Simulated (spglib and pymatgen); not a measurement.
Total pair distribution g(r) of the ideal crystal, all pairs weighted alike, broadened by a Gaussian of σ = 0.08 Å:

```json
[
 {"r (Å)": "2.3", "g(r)": "0.00"},
 {"r (Å)": "2.4", "g(r)": "0.02"},
 {"r (Å)": "2.5", "g(r)": "0.32"},
 {"r (Å)": "2.6", "g(r)": "1.14"},
 {"r (Å)": "2.7", "g(r)": "2.03"},
 {"r (Å)": "2.8", "g(r)": "4.30"},
 {"r (Å)": "2.9", "g(r)": "4.03"},
 {"r (Å)": "3.0", "g(r)": "1.95"},
 {"r (Å)": "3.1", "g(r)": "1.09"},
 {"r (Å)": "3.2", "g(r)": "1.02"},
 {"r (Å)": "3.3", "g(r)": "1.25"},
 {"r (Å)": "3.4", "g(r)": "1.50"},
 {"r (Å)": "3.5", "g(r)": "0.84"},
 {"r (Å)": "3.6", "g(r)": "0.43"},
 {"r (Å)": "3.7", "g(r)": "0.84"},
 {"r (Å)": "3.8", "g(r)": "0.74"},
 {"r (Å)": "3.9", "g(r)": "0.22"},
 {"r (Å)": "4.0", "g(r)": "0.04"},
 {"r (Å)": "4.1", "g(r)": "0.24"},
 {"r (Å)": "4.2", "g(r)": "0.67"},
 {"r (Å)": "4.3", "g(r)": "0.85"},
 {"r (Å)": "4.4", "g(r)": "0.56"},
 {"r (Å)": "4.5", "g(r)": "0.16"},
 {"r (Å)": "4.6", "g(r)": "0.46"},
 {"r (Å)": "4.7", "g(r)": "1.74"},
 {"r (Å)": "4.8", "g(r)": "2.33"},
 {"r (Å)": "4.9", "g(r)": "1.57"},
 {"r (Å)": "5.0", "g(r)": "0.86"},
 {"r (Å)": "5.1", "g(r)": "0.91"},
 {"r (Å)": "5.2", "g(r)": "1.27"},
 {"r (Å)": "5.3", "g(r)": "1.26"},
 {"r (Å)": "5.4", "g(r)": "1.67"},
 {"r (Å)": "5.5", "g(r)": "1.91"},
 {"r (Å)": "5.6", "g(r)": "1.02"},
 {"r (Å)": "5.7", "g(r)": "0.31"},
 {"r (Å)": "5.8", "g(r)": "0.35"},
 {"r (Å)": "5.9", "g(r)": "0.37"},
 {"r (Å)": "6.0", "g(r)": "0.64"}
]
```

Task: To which candidate does the pair distribution belong?
A. Mg2Ga5, I4/mmm (No. 139), a = b = 8.5737 Å, c = 7.0617 Å, α = β = γ = 90.00°
B. MgGa, I4₁/a, origin choice 1 (No. 88), a = b = 10.4942 Å, c = 5.4993 Å, α = β = γ = 90.00°
C. MgGa2, P6₃/mmc (No. 194), a = b = 4.2910 Å, c = 6.9125 Å, α = β = 90.00°, γ = 120.00°

Result: B, MgGa, I4₁/a, origin choice 1 (No. 88), a = b = 10.4942 Å, c = 5.4993 Å, α = β = γ = 90.00°

Other candidates: Mg2Ga5, DFT-relaxed, Materials Project mp-27668; MgGa2, DFT-relaxed, Materials Project mp-30651.

Structure: Materials Project mp-574266, relaxed with DFT. (spglib and pymatgen; tolerance 0.01 Å.)
